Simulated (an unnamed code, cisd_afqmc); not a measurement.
Species: CCl2F2, charge 0, singlet. CCl2F2 (SMILES FC(F)(Cl)Cl).
B3LYP-D3(BJ)/def2-TZVP minimum from the unnamed code:
```xyz
5

F     -0.0877    -1.1728    -1.0237
C     -0.0347    -0.3382     0.0162
F     -0.1415    -1.0638     1.1311
Cl    -1.3925     0.7991    -0.0751
Cl     1.5261     0.5043     0.0126
```

Total energies in cc-pV(T+d)Z, 32 correlated electrons, 13 frozen orbitals. Radicals and triplets start from unrestricted determinants; spin-orbit coupling is neglected. Cores are frozen in correlated methods. No relativity. AFQMC is phaseless with a CISD trial state; ± is one standard error, without the phaseless bias. Outlying blocks are dropped, and bars are widened where a walk drifts. Over all cases where full CI ran beside it in this data, AFQMC minus full CI had a median of +0.1 mEh and passed +0.4 mEh in a tenth of the cases.

```csv
method,program,energy (Eh),minus AFQMC/CISD (mEh)
HF,unnamed code,-1155.85765,1111.0 ± 0.4
MP2,unnamed code,-1156.89632,72.3 ± 0.4
CCSD,unnamed code,-1156.92411,44.5 ± 0.4
CCSD(T),unnamed code,-1156.96621,2.4 ± 0.4
AFQMC/CISD,cisd_afqmc,-1156.9686 ± 0.0004,0.0
```
